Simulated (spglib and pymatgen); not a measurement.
Simulated powder pattern, Cu Kα, λ = 1.54184 Å (kinematic, ideal powder, no thermal factors, no anomalous dispersion; the 14 strongest lines at most, above 1 %, up to 2θ = 90°):

```csv
2θ (°),I/Imax (%)
18.57,29
25.81,27
25.85,28
30.50,39
37.20,54
37.29,46
37.64,18
38.02,100
40.75,82
49.27,20
65.73,19
65.85,14
71.32,15
72.84,16
```

Question: Which structure gives this pattern?
A) MgAl3, I4/mmm (No. 139), a = b = 4.0909 Å, c = 8.2408 Å, α = β = γ = 90.00°
B) MgAu2, C2/m (No. 12), a = 10.2575 Å, b = 3.0790 Å, c = 7.3980 Å, α = γ = 90.00°, β = 111.27°
C) MgAu2, Cmcm (No. 63), a = 3.8896 Å, b = 12.7659 Å, c = 4.2041 Å, α = β = γ = 90.00°
D) LiMg3, Pmm2 (No. 25), a = 3.1699 Å, b = 5.0499 Å, c = 5.4097 Å, α = β = γ = 90.00°

Answer: B, MgAu2, C2/m (No. 12), a = 10.2575 Å, b = 3.0790 Å, c = 7.3980 Å, α = γ = 90.00°, β = 111.27°

Other candidates: MgAu2, DFT-relaxed, Materials Project mp-1185857; LiMg3, DFT-relaxed, Materials Project mp-1016222; MgAl3, DFT-relaxed, Materials Project mp-1038916.

Structure: Materials Project mp-1185854, relaxed with DFT. Worked out with spglib and pymatgen to 0.01 Å.
